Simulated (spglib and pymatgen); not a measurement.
Space group Pm-3m (No. 221); a = 5.158 Å, b = 5.158 Å, c = 5.158 Å, α = 90.00°, β = 90.00°, γ = 90.00°

```
atom  site  symmetry       x       y       z
----  ----  --------  ------  ------  ------
Pm      3c    4/mm.m  0.0000  0.5000  0.5000
Sm      1a      m-3m  0.0000  0.0000  0.0000
```

Question: List the spots of the zero-order Laue zone for the beam along [1 -1 0].

Answer: one of each Friedel pair, out to 0.95 1/Å (kinematic intensities, thin crystal, no double diffraction; above 0.5 % of the strongest):

| hkl | g (1/Å) | d (Å) | I (%) |
|---|---|---|---|
| 111 | 0.336 | 2.978 | 100 |
| 1 1 -1 | 0.336 | 2.978 | 100 |
| 002 | 0.388 | 2.579 | 80 |
| 220 | 0.548 | 1.824 | 45 |
| 113 | 0.643 | 1.555 | 33 |
| 1 1 -3 | 0.643 | 1.555 | 33 |
| 222 | 0.672 | 1.489 | 30 |
| 2 2 -2 | 0.672 | 1.489 | 30 |
| 004 | 0.776 | 1.289 | 22 |
| 331 | 0.845 | 1.183 | 18 |
| 3 3 -1 | 0.845 | 1.183 | 18 |
| 224 | 0.950 | 1.053 | 13 |
| 2 2 -4 | 0.950 | 1.053 | 13 |

Structure: Materials Project mp-1186530, relaxed with DFT. Analysis: spglib and pymatgen, 0.01 Å.
